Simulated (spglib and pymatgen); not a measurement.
# SiBr4: one structure

SiBr4: monoclinic, a = 10.4061 Å, b = 6.8231 Å, c = 10.5749 Å, α = 90.00°, β = 102.91°, γ = 90.00°.

Task: Give the spacings of the planes (231) and (0 -2 3) and the angle between them.

Result: d(231) = 1.999 Å, d(0 -2 3) = 2.421 Å, angle between normals 115.2°; both lie in the zone [11 -6 -4].

Task: Give the spacings of the planes (3 1 -1) and (223) and the angle between them.

Result: d(3 1 -1) = 3.078 Å, d(223) = 2.062 Å, angle between normals 56.0°; both lie in the zone [5 -11 4].

Task: Give the spacings of the planes (320) and (-1 3 -2) and the angle between them.

Result: d(320) = 2.401 Å, d(-1 3 -2) = 2.003 Å, angle between normals 65.3°; both lie in the zone [-4 6 11].

The structure is the DFT-relaxed one (GGA, GGA+U or r2SCAN) of Materials Project entry mp-574086. (spglib and pymatgen; tolerance 0.01 Å.)
